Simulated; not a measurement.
LiF at 300 K

System: LiF (rock salt), cell Li32F32, with the crystal as the starting point [in the run: it stayed crystalline; mean temperature 283 K (target 300 K); density 2.56 g/cm³, volume +3 % from the start crystal's; mean pressure -0.4 GPa against a target of 0].

Method: PBEsol (plane waves, PAW).

* **number of atoms**: 64
* **time step**: 1.5 fs; target pressure 0 GPa
* **sampled time**: 4.5 ps (NVE); in preparation the cell's shape was held
* **plane-wave cutoff**: 420 eV
* **k-points**: Γ only
* **Fermi-Dirac width**: 0.026 eV
* **spin**: not polarised; no spin-orbit coupling

- mean temperature: 283 K
- mean pressure: -0.45 ± 0.01 GPa
- volume per atom: 8.4 Å³
- density: 2.56 g/cm³
- first peak of g(F-F): 2.87 Å, height 7.4
- first peak of g(F-Li): 2.01 Å, height 6.4
- first minimum of g(F-Li): near 2.7 Å (within a stretch where g is nil)
- first peak of g(Li-Li): 2.87 Å, height 5.9
- coordination of F (bonds up to F-Li 2.74 Å): 6.00 (6-fold 100 %)
- coordination of Li (bonds up to F-Li 2.74 Å): 6.00 (6-fold 100 %)
- F-Li-F angle: mean 106°, spread 33°, most frequent near 88°
- Li-F-Li angle: mean 107°, spread 34°, most frequent near 88°
- state: no diffusion is seen within 4.5 ps, and the crystal keeps its order
- Kohn-Sham gap at the supercell's Γ point, along the run: mean 8.23 eV, spread 0.08, from 7.90 to 8.42 eV

The cell was prepared with CHGNet: settle: 1200 steps of 1.5 fs, 300 K, Langevin with a Berendsen-type barostat every 10 steps; hold: 300 steps, 300 K, NVT (Langevin) at the mean cell. DFT then ran 330 Langevin steps, with the cell rescaled towards the target pressure between stages. The cell wasn't fully relaxed to the target pressure: the run's mean is -0.4 GPa. A crystal that survives a few picoseconds in a small periodic cell needn't be the stable phase at this temperature. Nuclei are classical, so zero-point motion is missing. On the run's last frame a denser k-mesh moved the forces by 0.004 eV/Å rms, the static pressure by -0.18 GPa and the free energy by -3 meV/atom, which is about how far such values are converged. Warnings of the run: stress scf threshold loose, symmetry auto disabled.

Averages come from a short run of a small periodic cell.

The run took about 2.7 core-hours (a rough figure).
